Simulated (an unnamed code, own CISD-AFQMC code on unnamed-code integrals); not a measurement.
H2BNO, SMILES `N=BO` (charge 0, multiplicity 1).

Cartesian coordinates (Å):
SMILES: N=BO
```xyz
5

N     -1.1818     0.0079     0.0068
B      0.0484     0.0983    -0.1163
O      1.3666     0.2294    -0.2941
H     -2.1638    -0.0526     0.1116
H      1.9307    -0.2830     0.2921
```
Charge 0, spin multiplicity 1.

Frozen-core correlation energies in cc-pVDZ at a geometry from B3LYP-D3(BJ)/def2-TZVP, on an HF energy of -155.21521 Ha (<S^2> = 0.00). Wave-function levels are from the unnamed code, the walk from an own CISD-AFQMC code on the unnamed code integrals (time step 0.005/Ha, trial state from CCSD amplitudes, largest double 0.06).

| level | correlation energy (mHa) |
|---|---|
| MP2 | -427.1 |
| CCSD | -441.1 |
| CCSD(T) | -454.0 |
| CCSDT(Q) | -456.0 |

Q: What correlation energy does phaseless AFQMC give, and where does it lie among these levels?

A: -455.6 ± 0.4 mHa (one standard error). AFQMC minus each level: MP2 -28.4 mHa, CCSD -14.5 mHa, CCSD(T) -1.5 mHa, CCSDT(Q) +0.4 mHa.
